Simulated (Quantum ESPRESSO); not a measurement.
```yaml
crystal:
  lattice:
    - [4.80960, 0.00000, 0.00000]
    - [0.00000, 4.13058, 0.00000]
    - [0.00000, 0.00000, 4.13058]
  atoms:
    - { symbol: Ba, position: [0.50000, 0.50000, 0.50000] }
    - { symbol: Ti, position: [0.00000, 0.00000, 0.00000] }
    - { symbol: S, position: [0.50000, 0.00000, 0.00000] }
    - { symbol: O, position: [0.00000, 0.50000, 0.00000] }
    - { symbol: O, position: [0.00000, 0.00000, 0.50000] }
```
The cell was made here from a computed Materials Project entry: one of 3 O replaced by S, cell and atoms relaxed (PBE without dispersion, pw.x of a modified build of Quantum ESPRESSO, symmetry kept). The parent is BaTiO3 in Pm-3m. The swapped cell is a model, not a known phase. Stability against distortions was not tested. The run has no spin polarisation.

A lattice sum over point charges, one formal value an element (Ba +2, Ti +4, O -2, S -2), with no Sternheimer factor, costs far less than a self-consistent run. Taken along the main axis of each site's self-consistent tensor, it gives:

| site | V along that axis, point charges (a.u.) |
|---|---|
| Ba (atom 1) | 0.004 |
| Ti (atom 2) | 0.050 |
| S (atom 3) | 0.082 |
| O (atoms 4, 5) | -0.110 |

**Question.** How do the values of the PAW reconstruction of the field gradient on a scalar-relativistic PBE ground state (Quantum ESPRESSO, JTH datasets) compare?

**Answer.** 
```
site  Vzz, PAW (a.u.)  PAW over point charges
----  ---------------  ----------------------
Ba              1.087                     270
Ti              0.437                     8.7
S               0.653                     8.0
O              -0.399                     3.6
```
  Cores are frozen. Against all-electron runs on small test molecules, this scheme's |Vzz| missed by −3 % on S, −2 to +6 % on O. Ba, Ti had no test against all-electron runs. Spin–orbit coupling is left out, a limit on Ba.
